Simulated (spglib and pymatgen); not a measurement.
Space group Pnma (No. 62); a = 6.9909 Å, b = 9.5466 Å, c = 6.3347 Å, α = β = γ = 90.00°

| atom | site | symmetry | x | y | z |
|---|---|---|---|---|---|
| Y | 8d | 1 | 0.3259 | 0.0691 | 0.1786 |
| Y | 4c | .m. | 0.0447 | 0.7500 | 0.1405 |
| Co | 4c | .m. | 0.1128 | 0.2500 | 0.4555 |

### Question
List the spots of the zero-order Laue zone for the beam along [100].

### Answer
one of each Friedel pair, out to 0.63 1/Å (kinematic intensities, thin crystal, no double diffraction; above 0.5 % of the strongest):

| hkl | g (1/Å) | d (Å) | I (%) |
|---|---|---|---|
| 011 | 0.189 | 5.278 | 1.1 |
| 0 1 -1 | 0.189 | 5.278 | 1.1 |
| 020 | 0.209 | 4.773 | 4.6 |
| 002 | 0.316 | 3.167 | 17 |
| 031 | 0.352 | 2.844 | 100 |
| 0 3 -1 | 0.352 | 2.844 | 100 |
| 022 | 0.379 | 2.639 | 24 |
| 0 2 -2 | 0.379 | 2.639 | 24 |
| 040 | 0.419 | 2.387 | 26 |
| 042 | 0.525 | 1.906 | 3.4 |
| 0 4 -2 | 0.525 | 1.906 | 3.4 |
| 051 | 0.547 | 1.828 | 6.6 |
| 0 5 -1 | 0.547 | 1.828 | 6.6 |
| 033 | 0.568 | 1.759 | 1.9 |
| 0 3 -3 | 0.568 | 1.759 | 1.9 |
| 060 | 0.628 | 1.591 | 70 |

The structure is the DFT-relaxed one (GGA, GGA+U or r2SCAN) of Materials Project entry mp-1105598. By spglib and pymatgen, symprec 0.01 Å.
